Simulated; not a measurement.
# Rb2VCl6 (started from the K2PtCl6 type) (Fm-3m): how robust is the cRPA U?, part 2 of 2

What does U in Rb2VCl6 (started from the K2PtCl6 type) (Fm-3m) depend on besides the window?

Constrained RPA on LDA, plane waves, PAW.

So far. Step 3 (Changed: 4×4×4 mesh): On the V t2g shell, screening brings the on-site interaction from 14.9 eV down to U = 3.30 eV. Step 5 (Changed: smooth pair densities): On the V t2g shell, screening brings the on-site interaction from 15.1 eV down to U = 3.42 eV.

The structure was built from a prototype and need not be the compound's stable phase.

## (6) Changed: more bands than orbitals

The input, input.yaml:

```yaml
crystal:
  lattice:
    - [4.73661086, 0.0, 4.73661086]
    - [4.73661086, 4.73661086, 0.0]
    - [0.0, 4.73661086, 4.73661086]
  atoms:
    - { symbol: Rb, position: [0.25, 0.25, 0.25] }
    - { symbol: Rb, position: [0.75, 0.75, 0.75] }
    - { symbol: V, position: [0.0, 0.0, 0.0] }
    - { symbol: Cl, position: [0.2402791043, 0.2402791043, 0.7597208957] }
    - { symbol: Cl, position: [0.7597208957, 0.7597208957, 0.2402791043] }
    - { symbol: Cl, position: [0.2402791043, 0.7597208957, 0.2402791043] }
    - { symbol: Cl, position: [0.7597208957, 0.2402791043, 0.7597208957] }
    - { symbol: Cl, position: [0.7597208957, 0.2402791043, 0.2402791043] }
    - { symbol: Cl, position: [0.2402791043, 0.7597208957, 0.7597208957] }
kpoints:
  mp_grid: { grid: [4, 4, 4] }
hamiltonian:
  xc: lda
scf:
  occupations: { method: gaussian, width: 0.08 }
  n_extra_bands: 19
  max_iter: 150
  lower_state_search: "off"
output:
  crpa:
    kmesh: [2, 2, 2]
    target_bands: [v1, c3]
    projections: [{ species: V, l: d, shell: 3, orbitals: [dxz, dyz, dxy] }]
```

Run with:

```
> dft run input.yaml --threads 4 --pin off --max-ram 14745MiB --backend cpu --events-out ev --progress --plain --runs-dir out
```

Numbers of over 12 decimals in the logs are rounded to 6 here.

Output:

```text
Error: invalid value for `output.crpa.projections`: 3 orbital(s) selected but the target window spans 4 band(s); name one orbital per band of it
```

Run time: 0.1 s. Hardware: 4 threads of Arm Neoverse V1, shared host; peak memory 0.091 GiB.

The run ended with an error.

The program's message: “Error: invalid value for `output.crpa.projections`: 3 orbital(s) selected but the target window spans 4 band(s); name one orbital per band of it”

The fault put into this input: more bands than orbitals.

## (7) Changed: volume +3 %

The cell differs from the one that the last finished run ended in (a 6.699 → 6.765 Å, b 6.699 → 6.765 Å, c 6.699 → 6.765 Å).

input.yaml: that of step 6 with these lines changed.

```diff
@@ -2,5 +2,5 @@
   lattice:
-    - [4.73661086, 0.0, 4.73661086]
-    - [4.73661086, 4.73661086, 0.0]
-    - [0.0, 4.73661086, 4.73661086]
+    - [4.7835110474, 0.0, 4.7835110474]
+    - [4.7835110474, 4.7835110474, 0.0]
+    - [0.0, 4.7835110474, 4.7835110474]
   atoms:
@@ -27,3 +27,8 @@
     kmesh: [2, 2, 2]
-    target_bands: [v1, c3]
+    target_bands: [v1, c2]
     projections: [{ species: V, l: d, shell: 3, orbitals: [dxz, dyz, dxy] }]
+  local_orbitals:
+    kmesh: [4, 4, 4]
+    orbitals: [{ species: V, l: d, shell: 3, orbitals: [dxz, dyz, dxy] }]
+    window: { bands: [v1, c2] }
+    seedname: lo
```

Output:

```text
[...]
Crystal: 9 atoms, lattice volume = 218.912 Å³
Basis set: ecut = 420 eV, 4279 PW (Γ)
Bands: 56, of which v1, the nominal top of the filled ones, is band 37 counted from 1 (36 counted from 0)
Symmetry: 48 space group operations
[...]
k-points: 8 of 64
[...]
k-point 7: bands = [... 33 lower, 2.6441, 2.9656, 2.9656, 4.9739, 4.9739, 5.1840, 6.6567, 7.0867, ... 15 higher]
[...]
χ-basis size per q: N_G = 749..796
[...]
Site 2, 3D, 3 of 5 d orbitals (Wannier functions 1, 2, 3; wannier90's mr 2, 3, 5):
      screened: U = 3.4256 eV, U' = 2.6185 eV, J = 0.3722 eV
      screened, to within: U = 8.8e-3 eV, U' = 8.8e-3 eV, J = 7.8e-4 eV
      bare: V = 15.2442 eV, V' = 14.1390 eV, J = 0.5207 eV
[...]
[key lines of the parts left out:]
SCF converged after 8 iterations
Free energy (F): -15480.456298 eV
Fermi energy:    4.853317 eV
```

It took 21 s on 4 threads; peak memory 0.93 GiB.

This step gave:

| Property | Result |
| --- | --- |
| U | 3.426 eV |
| U prime (inter-orbital) | 2.618 eV |
| J | 0.3722 eV |
| bare V | 15.24 eV |
| bare J | 0.5207 eV |
| stated bound on U | 0.008734 eV |
| U over bare V | 0.2247 |
| electrons in the window | 1.000 |
| head of the constrained inverse dielectric matrix | 0.2225 |
| least eigenvalue of the projection's overlap | 0.7530 |
| target functions | 3 |
| bands in the sums | 78 |
| r.m.s. miss of the model bands | 0.001232 eV |
| width of the target bands | 0.4604 eV |
| weight of the projected orbitals in the window | 0.7813 |

On the V t2g shell, screening brings the on-site interaction from 15.2 eV down to U = 3.43 eV.

## (8) Changed: volume -6 %

The cell differs from the one that the last finished run ended in (a 6.765 → 6.562 Å, b 6.765 → 6.562 Å, c 6.765 → 6.562 Å).

input.yaml: that of step 7 with these lines changed.

```diff
@@ -2,5 +2,5 @@
   lattice:
-    - [4.7835110474, 0.0, 4.7835110474]
-    - [4.7835110474, 4.7835110474, 0.0]
-    - [0.0, 4.7835110474, 4.7835110474]
+    - [4.6399182008, 0.0, 4.6399182008]
+    - [4.6399182008, 4.6399182008, 0.0]
+    - [0.0, 4.6399182008, 4.6399182008]
   atoms:
```

Output:

```text
[...]
Crystal: 9 atoms, lattice volume = 199.784 Å³
Basis set: ecut = 420 eV, 3839 PW (Γ)
Bands: 56, of which v1, the nominal top of the filled ones, is band 37 counted from 1 (36 counted from 0)
Symmetry: 48 space group operations
[...]
k-points: 8 of 64
[...]
k-point 7: bands = [... 33 lower, 3.6426, 3.9603, 3.9603, 6.1552, 6.1552, 6.4197, 8.0453, 8.5690, ... 15 higher]
[...]
χ-basis size per q: N_G = 718..725
[...]
Site 2, 3D, 3 of 5 d orbitals (Wannier functions 1, 2, 3; wannier90's mr 2, 3, 5):
      screened: U = 3.3485 eV, U' = 2.5639 eV, J = 0.3609 eV
      screened, to within: U = 8.3e-3 eV, U' = 8.3e-3 eV, J = 7.2e-4 eV
      bare: V = 14.8778 eV, V' = 13.8043 eV, J = 0.5006 eV
[...]
[key lines of the parts left out:]
SCF converged after 8 iterations
Free energy (F): -15480.349026 eV
Fermi energy:    6.007244 eV
```

Elapsed: 19 s, on 4 threads; peak memory 0.9 GiB.

This step gave:

```yaml
u: 3.349 eV
u_prime_inter_orbital: 2.564 eV
j: 0.3609 eV
bare_v: 14.88 eV
bare_j: 0.5006 eV
stated_bound_on_u: 0.008289 eV
u_over_bare_v: 0.2251
electrons_in_the_window: 1.0000
head_of_the_constrained_inverse_dielectric_matrix: 0.2049
least_eigenvalue_of_the_projection_s_overlap: 0.7418
target_functions: 3
bands_in_the_sums: 78
r_m_s_miss_of_the_model_bands: 0.001804 eV
width_of_the_target_bands: 0.5887 eV
weight_of_the_projected_orbitals_in_the_window: 0.7663
```

On the V t2g shell, screening brings the on-site interaction from 14.9 eV down to U = 3.35 eV.

## (9) Side by side

Times are wall times on 4 threads of Arm Neoverse V1, shared host, good to a factor of about two.

| run | bare V (eV) | U (eV) | J (eV) | bound on U (eV) | width (eV) | time |
| --- | --- | --- | --- | --- | --- | --- |
| target window | 15.13 | 3.405 | 0.369 | 0.0087 | 0.50 | 21 s |
| 4×4×4 mesh | 14.90 | 3.304 | 0.361 | 0.0091 | 0.50 | 3.5 min |
| smooth pair densities | 15.13 | 3.423 | 0.380 | 0.0122 | 0.50 | 16 s |
| volume +3 % | 15.24 | 3.426 | 0.372 | 0.0087 | 0.46 | 21 s |
| volume -6 % | 14.88 | 3.349 | 0.361 | 0.0083 | 0.59 | 19 s |

## (10) Results

```yaml
target_window: U 3.41 eV, J 0.37 eV
4x4x4_mesh: U 3.30 eV, J 0.36 eV
smooth_pair_densities: U 3.42 eV, J 0.38 eV
volume_plus_3: U 3.43 eV, J 0.37 eV
volume_minus_6: U 3.35 eV, J 0.36 eV
```

What this shows: 4×4×4 mesh moves U by −0.10 eV at 9.8 times the time. Smooth pair densities moves U by +0.02 eV (within the solver's bounds, for the mean over orbitals). Volume +3 % moves U by +0.02 eV. Volume -6 % moves U by −0.06 eV. The printed bound covers the solver alone, not the mesh. The parent state is non-magnetic and the interaction static (zero frequency); U depends on the window and the orbitals, so it belongs to this model alone. Coarse meshes can leave U off its limit, most where the target bands are metallic.

[Paths, hosts, dates, memory and timing lines, banners, echoed tables and standing remarks are left out of the program output.]

[Logs are printed without paths, hosts, clocks, repeated set-up lines and the standing remarks that a program may print on its own settings, such as how far it seeks lower states.]

[Runs of the session that timed out or met a known fault of the program may be left out.]

[Hosts, paths, dates, database ids (printed as entryN), source tags and the programs' standing remarks are cut or masked in the printed files.]
